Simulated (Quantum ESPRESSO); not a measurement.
Output of a Quantum ESPRESSO run (abridged):

```
     G-vector sticks info
     --------------------
     sticks:   dense  smooth     PW     G-vecs:    dense   smooth      PW
     Sum        3415    3415    931               130869   130869   18883

     bravais-lattice index     =            0
     lattice parameter (alat)  =      12.0466  a.u.
     unit-cell volume          =    1236.1835 (a.u.)^3
     number of atoms/cell      =            8
     number of atomic types    =            2
     number of electrons       =        81.00
     number of Kohn-Sham states=           49
     kinetic-energy cutoff     =      85.0000  Ry
     charge density cutoff     =     340.0000  Ry
     scf convergence threshold =      1.0E-11
     mixing beta               =       0.4000
     number of iterations used =            8  plain     mixing
     Exchange-correlation= PBESOL
                           (   1   4  10   8   0   0   0)

     crystal axes: (cart. coord. in units of alat)
               a(1) = (   0.000000   0.707107   0.707107 )
               a(2) = (   0.707107   0.000000   0.707107 )
               a(3) = (   0.707107   0.707107   0.000000 )

     reciprocal axes: (cart. coord. in units 2 pi/alat)
               b(1) = ( -0.707107  0.707107  0.707107 )
               b(2) = (  0.707107 -0.707107  0.707107 )
               b(3) = (  0.707107  0.707107 -0.707107 )

     ./Mg.upf
     Pseudo is Norm-conserving, Zval = 10.0
     Using radial grid of 1510 points,  4 beta functions with:

     ./Sc.upf
     Pseudo is Norm-conserving + core correction, Zval = 11.0
     Using radial grid of 1642 points,  6 beta functions with:

     atomic species   valence    mass     pseudopotential
     Mg               10.00    24.30500     Mg( 1.00)
     Sc               11.00    44.95590     Sc( 1.00)

     No symmetry found

   Cartesian axes

     site n.     atom                  positions (alat units)
         1        Mg     tau(   1) = (   0.7068805   0.7085564   0.7036717  )
         2        Mg     tau(   2) = (   0.3515106   0.3516308   0.0057290  )
         3        Mg     tau(   3) = (   0.3542810   0.3512150   0.7096764  )
         4        Mg     tau(   4) = (  -0.0012466   0.3512122   0.3495809  )
         5        Mg     tau(   5) = (   0.7058701   0.3552292   0.3521356  )
         6        Mg     tau(   6) = (   0.3447301  -0.0008485   0.3548658  )
         7        Mg     tau(   7) = (   0.3637944   0.7125296   0.3537273  )
         8        Sc     tau(   8) = (   0.0026064  -0.0010981  -0.0009610  )

     number of k points=    56  Gaussian smearing, width (Ry)=  0.0100
                       cart. coord. in units 2pi/alat
        k(    1) = (   0.1178511   0.1178511   0.1178511), wk =   0.0370370
        k(    2) = (  -0.3535534  -0.3535534   0.5892557), wk =   0.0370370
        k(    3) = (  -0.1178511  -0.1178511   0.3535534), wk =   0.0370370
   [... 53 lines left out ...]

     Dense  grid:   130869 G-vectors     FFT dimensions: (  72,  72,  72)

     Initial potential from superposition of free atoms

     starting charge      80.9920, renormalised to      81.0000

     Self-consistent Calculation

     iteration #  1     ecut=    85.00 Ry     beta= 0.40
     Davidson diagonalization with overlap
     ethr =  1.00E-02,  avg # of iterations =  4.7

     Threshold (ethr) on eigenvalues was too large:
     Diagonalizing with lowered threshold

     Davidson diagonalization with overlap
     ethr =  3.25E-04,  avg # of iterations =  2.8

     total energy              =    -926.82224104 Ry
     estimated scf accuracy    <       0.25387411 Ry

     iteration #  2     ecut=    85.00 Ry     beta= 0.40
     Davidson diagonalization with overlap
     ethr =  3.13E-04,  avg # of iterations =  4.9

     total energy              =    -926.88975487 Ry
     estimated scf accuracy    <       0.42373271 Ry

     iteration #  3     ecut=    85.00 Ry     beta= 0.40
     Davidson diagonalization with overlap
     ethr =  3.13E-04,  avg # of iterations =  3.3

     total energy              =    -926.90787487 Ry
     estimated scf accuracy    <       0.02919680 Ry

   [... 10 blocks of this kind left out ...]

     iteration # 14     ecut=    85.00 Ry     beta= 0.40
     Davidson diagonalization with overlap
     ethr =  1.66E-13,  avg # of iterations =  4.9

     total energy              =    -926.92256596 Ry
     estimated scf accuracy    <          1.2E-11 Ry

     iteration # 15     ecut=    85.00 Ry     beta= 0.40
     Davidson diagonalization with overlap
     ethr =  1.00E-13,  avg # of iterations =  1.5

     End of self-consistent calculation

          k = 0.1179 0.1179 0.1179 ( 16406 PWs)   bands (ev):

   -69.8233 -69.3634 -69.3618 -69.3614 -69.3612 -69.3606 -69.3603 -43.6131
   -36.7833 -36.7833 -36.7830 -36.3562 -36.3517 -36.3510 -36.3509 -36.3382
   -36.3378 -36.3375 -36.3370 -36.3367 -36.3364 -36.3299 -36.3296 -36.3111
   -36.3101 -36.3099 -36.3028 -36.3026 -36.3020 -22.3322 -22.3320 -22.3315
    -0.4883   3.0842   4.1335   4.1432   4.3001   5.0106   5.0182   5.3624
     5.3717   5.4846   5.6708   6.4976   6.7956   6.8056   8.2758   8.2981
     8.3049

          k =-0.3536-0.3536 0.5893 ( 16375 PWs)   bands (ev):

   -69.8233 -69.3628 -69.3622 -69.3613 -69.3611 -69.3608 -69.3605 -43.6131
   -36.7832 -36.7831 -36.7829 -36.3524 -36.3497 -36.3473 -36.3465 -36.3425
   -36.3411 -36.3394 -36.3367 -36.3358 -36.3342 -36.3321 -36.3309 -36.3128
   -36.3093 -36.3090 -36.3049 -36.3046 -36.3023 -22.3324 -22.3323 -22.3316
     0.3363   1.5575   2.7195   3.8035   3.9670   4.9083   4.9809   5.6796
     5.8440   5.9477   6.7670   7.5158   7.7541   7.8240   7.9792   8.2742
     9.3396

   [... 54 blocks of this kind left out ...]

     the Fermi energy is     5.9354 ev

!    total energy              =    -926.92256596 Ry
     estimated scf accuracy    <          3.5E-13 Ry
     smearing contrib. (-TS)   =      -0.00543816 Ry
     internal energy E=F+TS    =    -926.91712780 Ry

     The total energy is F=E-TS. E is the sum of the following terms:
     one-electron contribution =    -684.05982633 Ry
     hartree contribution      =     323.57816570 Ry
     xc contribution           =    -124.96644845 Ry
     ewald contribution        =    -441.46901873 Ry

     convergence has been achieved in  15 iterations

     Forces acting on atoms (cartesian axes, Ry/au):

     atom    1 type  1   force =    -0.00039660   -0.00057014    0.00647195
     atom    2 type  1   force =     0.00174757    0.00280081   -0.00351167
     atom    3 type  1   force =    -0.00023754    0.00196571   -0.00350473
     atom    4 type  1   force =     0.00165117    0.00598887    0.00327813
     atom    5 type  1   force =     0.00062314   -0.00433442    0.00175046
     atom    6 type  1   force =     0.00791130   -0.00082997    0.00047311
     atom    7 type  1   force =    -0.00869189   -0.00382485    0.00006976
     atom    8 type  2   force =    -0.00260715   -0.00119602   -0.00502699

     Total force =     0.018454     Total SCF correction =     0.000001

          total   stress  (Ry/bohr**3)                   (kbar)     P=       -0.45
  -0.00000236   0.00000153   0.00000047           -0.35        0.23        0.07
   0.00000153  -0.00000365  -0.00000082            0.23       -0.54       -0.12
   0.00000047  -0.00000082  -0.00000310            0.07       -0.12       -0.46

   JOB DONE.
```

**Question.** Write an input that gives this output.

**Answer.** Other spellings and defaults could give the same log, and not every line can be read from it. The input that was run (DFT, PBEsol, plane waves, PseudoDojo standard norm-conserving (PBESOL) pseudopotentials):

```fortran
&CONTROL
  calculation = 'scf'
  outdir = './tmp/'
  pseudo_dir = './'
  tprnfor = .true.
  tstress = .true.
/
&SYSTEM
  ibrav = 0
  nat = 8
  ntyp = 2
  ecutwfc = 85
  occupations = 'smearing'
  smearing = 'gaussian'
  degauss = 0.0099958
/
&ELECTRONS
  conv_thr = 1.0e-11
  mixing_beta = 0.4
/
ATOMIC_SPECIES
Mg    24.3050  Mg.upf
Sc    44.9559  Sc.upf
CELL_PARAMETERS {angstrom}
   0.000000000     4.507670000     4.507670000
   4.507670000     0.000000000     4.507670000
   4.507670000     4.507670000     0.000000000
ATOMIC_POSITIONS {crystal}
Mg    0.498756000    0.496386000    0.503294000
Mg    0.004136000    0.003966000    0.493145000
Mg    0.499649000    0.503985000   -0.002956000
Mg    0.496417000   -0.002035000    0.000272000
Mg    0.001057000    0.496938000    0.501313000
Mg    0.006567000    0.495289000   -0.007767000
Mg    0.496716000    0.003530000    0.510953000
Sc   -0.003299000    0.001940000    0.001746000
K_POINTS {automatic}
3 3 3  1 1 1
```

The starting cell comes from a database of computed structures (which also holds hypothetical and non-ambient phases and stackings), without a prior relaxation at this level. Its atoms were displaced at random from the sites of space group no. 225.
